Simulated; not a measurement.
The compound is CuTe2 (1T sheet).

The cell holds 3 atoms: 1 Cu and 2 Te. Cell: a = 3.614 Å, b = 3.614 Å, c = 30.324 Å, α = 90.0°, β = 90.0°, γ = 120.0°. Vacuum lies along c.

```
Cu Te
1.0
     0.00000    2.55537    2.55537
     2.55537   -2.55537    0.00000
    17.50741   17.50741  -17.50741
Cu Te
1 2
Direct
  0.00000 0.00000 0.31760
  0.33333 0.66667 0.37237
  0.66667 0.33333 0.26284
```

The structure was relaxed with PBE. The structure was generated from a model, not taken from a measurement. The runs that relaxed it are not among those shown. The program's search for lower electronic states was switched off, so nothing shows that the state found is the lowest. Spin-orbit coupling is left out unless a run names it. PAW set soft_2, made with PBE.

A constrained-RPA run (non-magnetic PBE; Cu d + anion p, bands v10 to c1, 6×6×1 mesh, medium accuracy) builds 11 functions on bands 7.7 eV wide, with 19.0 electrons in the window. The bare on-site interaction is 27.0 eV and the bare J 0.93 eV.

What U and J survive the screening?

On the Cu d shell, U = 8.56 eV (32 % of the bare value), U′ = 7.02 eV, J = 0.77 eV.

The parent state is non-magnetic and the interaction static (zero frequency); U depends on the window and the orbitals, so it belongs to this model alone. A window that holds the anion p bands defines a model with explicit ligands; its U belongs to that model and is not the U of DFT+U.

Measured cost: 18 min on 4 threads of Arm Neoverse V1, shared host (SCF and constrained RPA, PBE, CuTe2, 3 atoms, k-mesh 6×6×1, cutoff 420 eV, screening k-mesh 6×6×1).

[Paths, hosts, dates, memory and timing lines, banners, echoed tables and standing remarks are left out of the program output.]

[Logs are printed without paths, hosts, clocks, repeated set-up lines and the standing remarks that a program may print on its own settings, such as how far it seeks lower states.]

[Runs of the session that timed out or met a known fault of the program may be left out.]

[Hosts, paths, dates, database ids (printed as entryN), source tags and the programs' standing remarks are cut or masked in the printed files.]
